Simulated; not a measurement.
DFT, PBE, plane waves, the program's default PAW files, spin-polarised: Fe(100) slab of 6 layers, 1x1, N adatom, atoms displaced (Fe6N), unrelaxed, 7 atoms, spin-polarised from a ferromagnetic start (3 μB on Fe). Basis and mesh were picked for this test and aren't claimed converged.

```yaml
cell: 2.87, 2.87, 28.77 Å; 90, 90, 90°
distance_to_the_nearest_atom: 2.03 to 2.50 Å
task: single point
k mesh: 8×8×1
hamiltonian.xc: pbe
kind_of_files: paw
scf.occupations.method: fermi_dirac
scf.occupations.width: 0.2 eV
output.forces: true
magnetization.spin_polarized: true
binding of workers (--pin): off
k-point pools (--kpoint-pools): 1
memory maximum (--max-ram): 8GiB
accuracy: medium (default)
basis.precision: auto (default)
basis.xc_grid: 2 (default)
scf.eigensolver.kind: auto (default)
scf.convergence.dr2_threshold: 1e-07 (default)
scf.lower_state_search: light (default)
k-points after symmetry (for each spin): 34
bands_at_the_start: 75
electrons: 101
plane waves at Γ: 4629
cutoff (eV): 420
FFT grid: 20×20×200
symmetry_operations: 1
```

Settings of this run: scf.mixing.algorithm = auto, scf.mixing.preconditioner = kerker_dos; 4 threads.

| iteration | dr2 (eV) | Hψ |
|---|---|---|
| 1 | 1.87e1 | 28510 |
| 2 | 1.77e1 | 8613 |
| 3 | 1.00e1 | 5842 |
| 4 | 5.14e0 | 8589 |
| 5 | 1.93e0 | 5995 |
| 6 | 5.61e-1 | 6591 |
| 7 | 8.98e-1 | 8496 |
| 8 | 5.13e-1 | 6918 |
| 9 | 3.33e-1 | 5814 |
| 10 | 3.02e-1 | 7130 |
| 11 | 1.23e-1 | 6235 |
| 12 | 1.49e-1 | 7968 |
| 13 | 1.20e-1 | 6837 |
| 14 | 1.50e-1 | 5458 |
| … | … | … |
| 38 | 2.04e-3 | 5101 |
| 39 | 1.35e-3 | 5298 |
| 40 | 1.50e-3 | 5374 |
| 41 | 1.05e-3 | 5741 |
| 42 | 8.92e-4 | 6415 |
| 43 | 7.31e-4 | 5924 |
| 44 | 6.41e-4 | 5442 |
| 45 | 7.43e-4 | 5354 |
| … | … | … |
| 67 | 8.78e-6 | 5686 |
| 68 | 7.89e-6 | 5248 |
| 69 | 7.98e-6 | 12200 |
| 70 | 9.18e-6 | 27655 |
| 71 | 1.04e-7 | 12740 |
| 72 | 1.09e-7 | 10535 |
| 73 | 2.03e-8 | 10592 |
| 74 | 1.99e-8 | 10504 |

It converged after 74 SCF iterations (all cycles of the run, searches included).

Problem. Which change of one setting makes this cycle converge in far fewer steps?

Solution. One answer among several that fit: scf.mixing.preconditioner = auto (default) (20 SCF iterations (all cycles of the run, searches included)) or scf.mixing.preconditioner = ldos (20 SCF iterations (all cycles of the run, searches included)), all else kept. The other changes of this size gave: scf.mixing.preconditioner = local_kerker (29); scf.mixing.preconditioner = none (36); scf.mixing.preconditioner = kerker (74). The first change moves the result by: energy under 0.001 meV/atom, forces (largest component) 0.029 meV/Å, magnetization under 0.001 μB/atom, absolute magnetization under 0.001 μB/atom. Counts are of single runs.

Keys are those of the program.
